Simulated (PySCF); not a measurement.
Excitations are Tamm–Dancoff values on a coarser integration grid. The basis has no diffuse functions, so Rydberg states are missing or too high.

# C4H8Si (charge 0, multiplicity 1)

Computed with B3LYP-D3(BJ)/def2-TZVP (PySCF). In this run the bonds changed from the drawn structure CC1=[Si](C)C1.

The HOMO is -5.79 eV, the dipole moment comes out as 1.19 D and the LUMO is -2.36 eV. The HOMO–LUMO gap comes out as 3.43 eV. The S1 excitation (TDA) is 2.67 eV, the S1 oscillator strength comes out as 0.036 and the brightest of the four lowest singlets (TDA) is 4.99 eV. The T1 excitation (TDA) is 1.40 eV, the S1–T1 gap (TDA) is 1.28 eV and the vertical ionisation energy (Delta-SCF) comes out as 7.97 eV. The total energy is -446.7742 Ha and the cost comes out as very roughly 2.1 core-minutes.

```xyz
13

C     -2.0306    -0.4203     0.1888
C     -0.5975     0.0479     0.2207
Si     0.7605    -1.2151     0.6273
C      2.2199    -0.5492    -0.3924
C     -0.3064     1.3557     0.2417
H     -2.2215    -1.0147    -0.7096
H     -2.7360     0.4139     0.1961
H     -2.2512    -1.0705     1.0400
H      2.2163     0.5199    -0.6126
H      2.1341    -1.0721    -1.3577
H      3.1844    -0.8382     0.0291
H     -1.0836     2.1169     0.2690
H      0.7116     1.7259     0.2599
```
